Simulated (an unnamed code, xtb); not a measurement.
Stretching the Si1–H4 bond in H2I2Si (SMILES I[SiH2]I) (multiplicity 1 held, fragments rigid). Energies count from the point at 1.473 Å.
Geometry at that point (charge 0, multiplicity 1):
```csv
atom,x (Å),y (Å),z (Å)
Si,-0.0122,-1.1781,0.0394
I,2.0298,0.1732,0.0177
I,-2.0258,0.2136,-0.0307
H,-0.0349,-1.9618,1.2861
H,-0.0066,-2.0437,-1.1520
```

Restricted levels (R-, RO-) in cc, def2 and unpolarised 6-31G sets keep to the state of the molecule at rest. Unrestricted levels (U-) break spin symmetry where that is lower. Levels need not reach the same state.

Frozen-core correlation. Filled d and f shells under p-block atoms count as core.

Run with the unnamed code; xtb for the GFN methods. Each number belongs to the level named beside it. In def2 rows elements past Kr take small-core potentials, without spin–orbit coupling. The GFN methods have no spin term and hold the electronic entropy of 300 K.

Task: One of these levels gives 72.33 kcal/mol for the energy at R = 4.713 Å. Name it.
(A) GFN2-xTB
(B) U-SCS-MP2/def2-SVP
(C) U-HF/def2-SVP
(D) R-HF/def2-SVP

Result: C, U-HF/def2-SVP. The others give 104.82 (GFN2-xTB), 171.19 (R-HF/def2-SVP), 87.49 (U-SCS-MP2/def2-SVP)

Doubts at one or more of the structures used: a restricted determinant that unrestricted orbitals would lower (R-HF/def2-SVP); a spin-contaminated determinant (U-HF/def2-SVP, U-SCS-MP2/def2-SVP).
